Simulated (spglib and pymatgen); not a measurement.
Space group Pnma (No. 62); a = 5.399 Å, b = 7.571 Å, c = 5.333 Å, α = β = γ = 90.00°

```
atom  site  symmetry       x       y       z
----  ----  --------  ------  ------  ------
Ca      4c       .m.  0.0438  0.2500  0.9918
Mn      4b        -1  0.0000  0.0000  0.5000
O       4c       .m.  0.4815  0.2500  0.0777
O       8d         1  0.2080  0.5401  0.2060
```

With the formal charges Ca +2, Mn +4, O -2, give the electrostatic site potentials and the Ewald energy per formula unit.

Ewald energy -185.81 eV per CaMnO3 (-17928 kJ/mol). Potentials: Ca (4c) -21.70 V, Mn (4b) -45.37 V, O (4c) 24.60 V, O (8d) 24.38 V (zero of potential: the cell average). This is the point-charge term alone, without repulsion, polarisation or covalency.

Coordinates from mp-19201 of the Materials Project (computed, not measured). By spglib and pymatgen, symprec 0.01 Å.
